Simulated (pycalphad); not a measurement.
Phase fractions of Ti-8.75W (at.%)

CALPHAD calculation (pycalphad, COST 507 light-alloy database (1999)), 1 atm. The data set is of 1999 and partly superseded. Phase fractions are per mole of atoms. Kinetics are ignored, which matters at the lower temperatures.

| T (K) | LIQUID | BCC_A2 | HCP_A3 |
|---|---|---|---|
| 2350 | 1.000 | - | - |
| 2150 | … | … | - |
| 1050 | - | 1.000 | - |
| 850 | - | … | … |
| 650 | - | 0.107 | 0.893 |

Task: Complete the blanks.

Result: 
- 2150, LIQUID: 0.738
- 2150, BCC_A2: 0.262
- 850, BCC_A2: 0.116
- 850, HCP_A3: 0.884

BCC_A2 is bcc; HCP_A3 is hcp.
